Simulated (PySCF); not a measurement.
A small calculation by hand: oscillator strength and radiative lifetime

Al2(mu-NH2)2(OH)4 (Al₂H₈N₂O₄), SMILES [NH2][Al]([OH])[OH].[NH2][Al]([OH])[OH] (of the two monomers; the molecule is their bridged dimer), neutral, multiplicity 1.

The structure is a stationary point at PBE0-D3(BJ)/def2-SVP. The isomer is the one that the SMILES or the coordinates give; other isomers of the formula were not compared. The values are those of a single conformer.

TDA-LC-ωPBE/def2-SVPD in PySCF puts the first singlet state with f over 0.02 at 7.69 eV (vertical), with the transition dipole (-0.603, -0.648, 0.000) in atomic units.

### Question
Find the oscillator strength, the wavelength and the radiative lifetime that this transition would have in vacuum if emission retraced absorption.

### Answer

|μ|² = 0.7835 au, so |μ| = 2.25 D. ΔE = 7.69/27.211 = 0.2826 hartree. f = (2/3) ΔE |μ|² = 0.148 (the program prints 0.148).
λ = 1239.84/7.69 = 161 nm; ν = 62024 cm⁻¹.
Einstein's coefficient A = 0.6670 ν² f s⁻¹ (ν in cm⁻¹) = 3.8e8 s⁻¹, so τ = 1/A = 2.6 ns. This state is S2; the lower singlet has f = 0.000. The figure is the radiative limit of this one transition; relaxation, internal conversion, crossing to triplets and a medium change what is measured.
